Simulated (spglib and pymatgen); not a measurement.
Nd(Sn2Rh)2: a form to analyse

This cell was written in a non-standard basis with a shifted origin.

```yaml
crystal:
  lattice:
    - [-14.86888, 1.85439, -13.83013]
    - [-1.95532, 3.86938, 1.16401]
    - [2.49332, 3.07618, -6.03750]
  atoms:
    - { symbol: Nd, position: [0.97911, 0.23333, 0.02384] }
    - { symbol: Nd, position: [0.47911, 0.73333, 0.02052] }
    - { symbol: Nd, position: [0.19565, 0.51679, 0.30730] }
    - { symbol: Nd, position: [0.69565, 0.01679, 0.30398] }
    - { symbol: Rh, position: [0.12490, 0.58754, 0.89304] }
    - { symbol: Rh, position: [0.87159, 0.84085, 0.38205] }
    - { symbol: Rh, position: [0.54986, 0.66258, 0.43478] }
    - { symbol: Rh, position: [0.62490, 0.08754, 0.85974] }
    - { symbol: Rh, position: [0.80317, 0.40927, 0.94577] }
    - { symbol: Rh, position: [0.37159, 0.34085, 0.87735] }
    - { symbol: Rh, position: [0.30317, 0.90927, 0.45047] }
    - { symbol: Rh, position: [0.04986, 0.16258, 0.46808] }
    - { symbol: Sn, position: [0.86904, 0.84340, 0.00081] }
    - { symbol: Sn, position: [0.51889, 0.19355, 0.67897] }
    - { symbol: Sn, position: [0.77080, 0.94164, 0.75408] }
    - { symbol: Sn, position: [0.90396, 0.30848, 0.57374] }
    - { symbol: Sn, position: [0.64169, 0.57075, 0.63688] }
    - { symbol: Sn, position: [0.01889, 0.69355, 0.28583] }
    - { symbol: Sn, position: [0.30572, 0.90672, 0.06413] }
    - { symbol: Sn, position: [0.15587, 0.05657, 0.64885] }
    - { symbol: Sn, position: [0.14169, 0.07075, 0.08232] }
    - { symbol: Sn, position: [0.27080, 0.44164, 0.70690] }
    - { symbol: Sn, position: [0.53307, 0.17937, 0.24550] }
    - { symbol: Sn, position: [0.65587, 0.55657, 0.04199] }
    - { symbol: Sn, position: [0.80572, 0.40672, 0.32701] }
    - { symbol: Sn, position: [0.36904, 0.34340, 0.26369] }
    - { symbol: Sn, position: [0.40396, 0.80848, 0.62092] }
    - { symbol: Sn, position: [0.03307, 0.67937, 0.69094] }
```

Task: Reduce this cell to its standard setting and name the space group.

Result: Orthorhombic, point group mmm, Pearson symbol oP28; the primitive cell holds 28 atoms. Sites, in one of the equivalent choices of origin:

Space group Pnma (No. 62); a = 18.534 Å, b = 4.489 Å, c = 7.220 Å, α = 90.00°, β = 90.00°, γ = 90.00°

```
atom  site  symmetry       x       y       z
----  ----  --------  ------  ------  ------
Nd      4c       .m.  0.3583  0.2500  0.4983
Sn      4c       .m.  0.1957  0.2500  0.2773
Sn      4c       .m.  0.4334  0.2500  0.0236
Sn      4c       .m.  0.1815  0.2500  0.6966
Sn      4c       .m.  0.0317  0.2500  0.1314
Rh      4c       .m.  0.2125  0.7500  0.4833
Rh      4c       .m.  0.0342  0.2500  0.7477
```

The structure is the DFT-relaxed one (GGA, GGA+U or r2SCAN) of Materials Project entry mp-669722. (spglib and pymatgen; tolerance 0.01 Å.)
